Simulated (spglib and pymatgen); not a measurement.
Space group R-3m, hexagonal axes (No. 166); a = 3.568 Å, b = 3.568 Å, c = 25.379 Å, α = 90.00°, β = 90.00°, γ = 120.00°

| atom | site | symmetry | x | y | z |
|---|---|---|---|---|---|
| Ho | 3a | -3m | 0.0000 | 0.0000 | 0.0000 |
| Ho | 6c | 3m | 0.0000 | 0.0000 | 0.2219 |

The cell is strained by -3 % along [111]; perpendicular directions and fractional coordinates are kept.

Which space group has the crystal after this change?

Triclinic, point group -1 (order 2, from 12), Pearson symbol aP3. Geometry alone; nothing is said of energy. Sites in one of the equivalent settings:

Space group P-1 (No. 2); a = 3.566 Å, b = 3.568 Å, c = 8.451 Å, α = 78.06°, β = 78.30°, γ = 60.01°

```json
[
 {"atom": "Ho", "site": "1a", "symmetry": "-1", "x": "0.0000", "y": "0.0000", "z": "0.0000"},
 {"atom": "Ho", "site": "2i", "symmetry": "1", "x": "0.2219", "y": "0.2219", "z": "0.3342"}
]
```

Coordinates from mp-10659 of the Materials Project (computed, not measured). Analysis: spglib and pymatgen, 0.01 Å.
